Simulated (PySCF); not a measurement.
Gas-phase reaction: 2 GaH2Cl + 4 H = Ga2H6 + 2 HCl

Energies from PySCF, thermal terms from the rigid-rotor harmonic-oscillator model, ideal gas at 1 bar. † marks an energy on the PBE0/def2-TZVP geometry and frequencies; other levels use their own. MP2 and CCSD(T) freeze the core. 6-31G* has spherical d functions here. Open shells (unrestricted): H (multiplicity 2); the rest are closed-shell singlets. B3LYP is the form with VWN-RPA correlation. Ga: all electrons, no relativistic terms. GaH2Cl, Ga2H6: computed as isolated molecules; such fragments, hydroxides, amides, oligomers or adducts are transient or little studied in the gas. MP2 isn't extrapolated to the basis-set limit; its ΔH°(298 K) is -642.7 kJ in def2-SVP and -695.8 kJ in def2-TZVPP. CCSD(T) isn't extrapolated to the basis-set limit; its ΔH°(298 K) is -700.4 kJ in def2-SVP and -752.8 kJ in def2-TZVPP. The harmonic model lacks anharmonicity and excited electronic states, which grow with temperature; levels with a mode under 35 cm⁻¹ are left out.

| level | ΔE electronic, kJ | ΔH°(298 K), kJ | ΔS°(298 K), J/K | ΔG°(2500 K), kJ |
|---|---|---|---|---|
| B3LYP/6-31G* | -765 | -709 | -317 | 157 |
| BLYP/def2-TZVP† | -780 | -722 | -317 | 150 |
| CCSD(T)/def2-SVP† | -759 | -700 | -317 | 171 |
| CCSD(T)/def2-TZVPP† | -811 | -753 | -317 | 119 |
| HF/6-31G* | -514 | -453 | -317 | 419 |
| MP2/def2-SVP† | -701 | -643 | -317 | 229 |
| PBE/def2-TZVP† | -771 | -712 | -317 | 159 |
| PBE0/def2-QZVP† | -777 | -718 | -317 | 153 |
| LDA/def2-TZVP† | -893 | -835 | -317 | 37 |
| ωB97X-V/def2-TZVP† | -787 | -728 | -317 | 143 |
ΔH° is lowest at LDA/def2-TZVP† and highest at HF/6-31G*. No reference value is set beside these.
